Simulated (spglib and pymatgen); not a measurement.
## ErSiAg: one structure

A powder of ErSiAg is hexagonal.

Simulated powder pattern, Mo Kα, λ = 0.71073 Å (kinematic, ideal powder, no thermal factors, no anomalous dispersion; the 18 strongest lines at most, above 1 %, up to 2θ = 45°):

```json
[
 {"2θ (°)": "11.71", "I/Imax (%)": "19"},
 {"2θ (°)": "11.92", "I/Imax (%)": "20"},
 {"2θ (°)": "13.53", "I/Imax (%)": "12"},
 {"2θ (°)": "15.30", "I/Imax (%)": "100"},
 {"2θ (°)": "16.74", "I/Imax (%)": "71"},
 {"2θ (°)": "17.94", "I/Imax (%)": "53"},
 {"2θ (°)": "19.69", "I/Imax (%)": "25"},
 {"2θ (°)": "20.36", "I/Imax (%)": "9.7"},
 {"2θ (°)": "24.53", "I/Imax (%)": "17"},
 {"2θ (°)": "26.47", "I/Imax (%)": "37"},
 {"2θ (°)": "26.76", "I/Imax (%)": "34"},
 {"2θ (°)": "31.41", "I/Imax (%)": "20"},
 {"2θ (°)": "31.65", "I/Imax (%)": "16"},
 {"2θ (°)": "32.05", "I/Imax (%)": "12"},
 {"2θ (°)": "32.79", "I/Imax (%)": "10"},
 {"2θ (°)": "38.91", "I/Imax (%)": "11"},
 {"2θ (°)": "42.56", "I/Imax (%)": "7.4"},
 {"2θ (°)": "44.39", "I/Imax (%)": "7.6"}
]
```

Task: Assign Miller indices and find the cell.

Result: Centring P, a = 6.9648 Å, b = 6.9648 Å, c = 4.1564 Å, α = 90.00°, β = 90.00°, γ = 120.00°. Lines: 11.71° (1 1 -2 0), 11.92° (1 0 -1 1), 13.53° (2 0 -2 0), 15.30° (1 1 -2 1), 16.74° (2 0 -2 1), 17.94° (2 1 -3 0), 19.69° (0002), 20.36° (3 0 -3 0), 24.53° (3 1 -4 0), 26.47° (3 1 -4 1), 26.76° (2 1 -3 2), 31.41° (3 2 -5 1), 31.65° (3 1 -4 2), 32.05° (1 1 -2 3), 32.79° (2 0 -2 3), 38.91° (3 1 -4 3), 42.56° (3 2 -5 3), 44.39° (5 2 -7 1). The structure behind the pattern has space group P-62m (No. 189); the lines alone need not fix it.

Coordinates from mp-1084844 of the Materials Project (computed, not measured). By spglib and pymatgen, symprec 0.01 Å.
